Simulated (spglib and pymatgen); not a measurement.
## Sr3TbRhO6 in R-3c

```cif
data_O36Rh6Sr18Tb6
_chemical_formula_sum 'Sr18 Tb6 Rh6 O36'
_space_group_name_H-M_alt 'R-3c :H'
_space_group_IT_number 167
_space_group_name_Hall '-R 3 2"c'
_cell_length_a 9.79611
_cell_length_b 9.79611
_cell_length_c 11.36268
_cell_angle_alpha 90.000
_cell_angle_beta 90.000
_cell_angle_gamma 120.000
loop_
_atom_site_label
_atom_site_type_symbol
_atom_site_symmetry_multiplicity
_atom_site_Wyckoff_symbol
_atom_site_fract_x
_atom_site_fract_y
_atom_site_fract_z
_atom_site_occupancy
Sr1 Sr 18 e 0.36928 0.36928 0.25000 1
Tb1 Tb 6 a 0.00000 0.00000 0.25000 1
Rh1 Rh 6 b 0.00000 0.00000 0.00000 1
O1 O 36 f 0.17931 0.15684 0.11175 1
```

Task: What layers does a cut along (110) meet, and what is the surface unit cell?

Result: Surface mesh 6.807 Å × 9.454 Å, angle 92.9°, area 64.26 Å². The stacking repeats (up to a lateral shift) every 4.898 Å. Layers (atoms within 0.1 Å grouped), per mesh:

| layer | height (Å) | atoms | formal charge | gap to next (Å) |
|---|---|---|---|---|
| 1 | 0.00 | Sr2 | +4 | 0.16 |
| 2 | 0.16 | O2 | -4 | 0.37 |
| 3 | 0.53 | Sr | +2 | 0.29 |
| 4 | 0.82 | O2 | -4 | 0.33 |
| 5 | 1.15 | O2 | -4 | 0.66 |
| 6 | 1.81 | Rh2 Tb2 | +12 | 0.66 |
| 7 | 2.47 | O2 | -4 | 0.33 |
| 8 | 2.80 | O2 | -4 | 0.29 |
| 9 | 3.09 | Sr | +2 | 0.37 |
| 10 | 3.46 | O2 | -4 | 0.16 |
| 11 | 3.62 | Sr2 | +4 | 1.28 |

With formal charges Sr +2, Tb +3, Rh +3, O -2: the layers are charged, but a repeat unit that starts at layer 10 has no dipole, Tasker type II (non-polar for that cut).

Coordinates from mp-18705 of the Materials Project (computed, not measured). (spglib and pymatgen; tolerance 0.01 Å.)
